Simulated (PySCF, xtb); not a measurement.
BrGeH₃Zn, SMILES [GeH3][Zn][Br].

Harmonic wavenumbers (cm⁻¹) from GFN2-xTB in xtb 6.7.1 at its own minimum, in rising order: 27, 27, 151, 279, 373, 373, 821, 889, 889, 1994, 2067, 2067.

What does PySCF with ωB97X-D3(BJ)/def2-SVP give at its own minimum? (An estimate is asked for; the answer gives what the named calculation found.)

71, 71, 198, 370, 429, 429, 816, 909, 909, 2173, 2173, 2173. Paired by order, the mean absolute difference is 65 cm⁻¹ and the zero-point energies are 14.2 and 15.3 kcal/mol.
